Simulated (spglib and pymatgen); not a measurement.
Space group Fm-3m (No. 225); a = b = c = 9.1227 Å, α = β = γ = 90.00°

```
atom  site  symmetry       x       y       z
----  ----  --------  ------  ------  ------
Rb      8c      -43m  0.2500  0.2500  0.2500
Na      4b      m-3m  0.5000  0.5000  0.5000
Sm      4a      m-3m  0.0000  0.0000  0.0000
F      24e      4m.m  0.0000  0.0000  0.2461
```

### Question
Expand the sites to the full conventional cell.

### Answer
40 atoms, in fractional coordinates:

```tsv
atom	x	y	z
Rb	0.2500	0.2500	0.2500
Rb	0.2500	0.2500	0.7500
Rb	0.2500	0.7500	0.2500
Rb	0.2500	0.7500	0.7500
Rb	0.7500	0.2500	0.2500
Rb	0.7500	0.2500	0.7500
Rb	0.7500	0.7500	0.2500
Rb	0.7500	0.7500	0.7500
Na	0.0000	0.0000	0.5000
Na	0.0000	0.5000	0.0000
Na	0.5000	0.0000	0.0000
Na	0.5000	0.5000	0.5000
Sm	0.0000	0.0000	0.0000
Sm	0.0000	0.5000	0.5000
Sm	0.5000	0.0000	0.5000
Sm	0.5000	0.5000	0.0000
F	0.0000	0.0000	0.2461
F	0.0000	0.0000	0.7539
F	0.0000	0.2461	0.0000
F	0.0000	0.2539	0.5000
F	0.0000	0.5000	0.2539
F	0.0000	0.5000	0.7461
F	0.0000	0.7461	0.5000
F	0.0000	0.7539	0.0000
F	0.2461	0.0000	0.0000
F	0.2461	0.5000	0.5000
F	0.2539	0.0000	0.5000
F	0.2539	0.5000	0.0000
F	0.5000	0.0000	0.2539
F	0.5000	0.0000	0.7461
F	0.5000	0.2461	0.5000
F	0.5000	0.2539	0.0000
F	0.5000	0.5000	0.2461
F	0.5000	0.5000	0.7539
F	0.5000	0.7461	0.0000
F	0.5000	0.7539	0.5000
F	0.7461	0.0000	0.5000
F	0.7461	0.5000	0.0000
F	0.7539	0.0000	0.0000
F	0.7539	0.5000	0.5000
```

The structure is the DFT-relaxed one (GGA, GGA+U or r2SCAN) of Materials Project entry mp-1206690. By spglib and pymatgen, symprec 0.01 Å.
